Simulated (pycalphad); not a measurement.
## Phase fractions of Mg-3.13Mn-0.25Al-0.22Cr (at.%)

All values are pycalphad results on the COST 507 light-alloy database (1999) (1 atm), not direct measurements. No gas phase is included, though pure Mg would boil below 1650 K. The database dates from 1999; later assessments differ in places, in temperatures and in the compounds included. The system is extrapolated from its subsystems; higher-order compounds may be missing. Amounts are mole fractions of atoms. Kinetics are ignored, which matters at the lower temperatures.

| T (K) | LIQUID | BCC_A2 | CUB_A13 | SIGMA | HCP_A3 | CBCC_A12 |
|---|---|---|---|---|---|---|
| 1650 | 0.999 | 0.001 | - | - | - | - |
| 1600 | 0.998 | 0.002 | - | - | - | - |
| 1550 | 0.998 | 0.002 | - | - | - | - |
| 1500 | 0.997 | 0.003 | - | - | - | - |
| 1450 | 0.996 | 0.004 | - | - | - | - |
| 1400 | 0.995 | 0.005 | - | - | - | - |
| 1350 | 0.994 | 0.006 | - | - | - | - |
| 1300 | 0.993 | 0.007 | - | - | - | - |
| 1250 | 0.990 | 0.010 | - | - | - | - |
| 1200 | 0.988 | 0.012 | - | - | - | - |
| 1150 | 0.984 | 0.012 | 0.004 | - | - | - |
| 1100 | 0.980 | 0.007 | 0.013 | - | - | - |
| 1050 | 0.977 | - | 0.019 | 0.004 | - | - |
| 1000 | 0.974 | - | 0.021 | 0.005 | - | - |
| 950 | 0.972 | - | 0.023 | 0.005 | - | - |
| 900 | - | - | 0.024 | 0.006 | 0.970 | - |
| 850 | - | - | 0.021 | 0.005 | 0.969 | 0.005 |
| 800 | - | - | 0.013 | 0.003 | 0.967 | 0.017 |
| 750 | - | - | 0.007 | 0.002 | 0.966 | 0.024 |
| 700 | - | - | 0.003 | 0.002 | 0.965 | 0.029 |
| 650 | - | - | trace | 0.002 | 0.965 | 0.033 |
| 600 | - | - | - | 0.003 | 0.964 | 0.032 |
| 550 | - | - | - | 0.004 | 0.964 | 0.031 |
| 500 | - | - | - | 0.005 | 0.964 | 0.031 |
| 450 | - | - | - | 0.006 | 0.964 | 0.030 |
| 400 | - | - | - | 0.006 | 0.964 | 0.030 |
| 350 | - | - | - | 0.007 | 0.964 | 0.029 |

Database names, with the compositions (at.%) that they take in these runs: SIGMA: Mn 73-76 Cr 24-27. BCC_A2 is bcc; HCP_A3 is hcp; CBCC_A12 is α-Mn; CUB_A13 is β-Mn.
